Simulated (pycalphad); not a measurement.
# Effect of Zn content in Al-Zn

All values are pycalphad results on the COST 507 light-alloy database (1999) (1 atm), not direct measurements. The data set is of 1999 and partly superseded. Phase fractions are per mole of atoms.

Problem. One of these alloys has its liquidus at 732 K, its solidus at 654 K, and holds HCP_ZN 0.67, FCC_A1 0.33 at 540 K. Which?
(A) Al-70Zn (at.%)
(B) Al-17.5Zn (at.%)
(C) Al-35Zn (at.%)
(D) Al-52.5Zn (at.%)
(E) Al-8.75Zn (at.%)
(F) Al-4.37Zn (at.%)

Solution. A, Al-70Zn (at.%). The others: Al-4.37Zn (at.%), liquidus 917, solidus 894; Al-8.75Zn (at.%), liquidus 901, solidus 859; Al-17.5Zn (at.%), liquidus 872, solidus 798; Al-35Zn (at.%), liquidus 824, solidus 727; Al-52.5Zn (at.%), liquidus 782, solidus 695

FCC_A1 is fcc; HCP_ZN is hcp (Zn).
